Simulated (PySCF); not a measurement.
Gas-phase reaction: TiCl4 + 2 Cl2 + 4 H + TiO2 = 2 TiCl4.H2O

Energies from PySCF, thermal terms from the rigid-rotor harmonic-oscillator model, ideal gas at 1 bar. † marks an energy on the PBE0/def2-TZVP geometry and frequencies; other levels use their own. MP2 freezes the core. 6-31G* has spherical d functions here. Open shells (unrestricted): H (multiplicity 2); the rest are closed-shell singlets. B3LYP is the form with VWN-RPA correlation. Adducts (TiCl4.H2O) have no counterpoise correction, and HF, PBE, BLYP, B3LYP and PBE0 lack dispersion. TiCl4.H2O: computed as isolated molecules; such fragments, hydroxides, amides, oligomers or adducts are transient or little studied in the gas. MP2 isn't extrapolated to the basis-set limit.

PBE0/def2-QZVP† gives ΔH°(298 K) = -1836 kJ.

Question: What do MP2/def2-TZVPP†, B3LYP/6-31G*, PBE0/def2-SVP† give?

Answer: MP2/def2-TZVPP†: -1790 kJ; B3LYP/6-31G*: -1824 kJ; PBE0/def2-SVP†: -1891 kJ. For scale, ΔH°(298 K) is -1836 kJ at this level, -1875 kJ at ωB97M-V/def2-TZVP†, and runs from -2251 to -1719 kJ over the 19 levels computed.
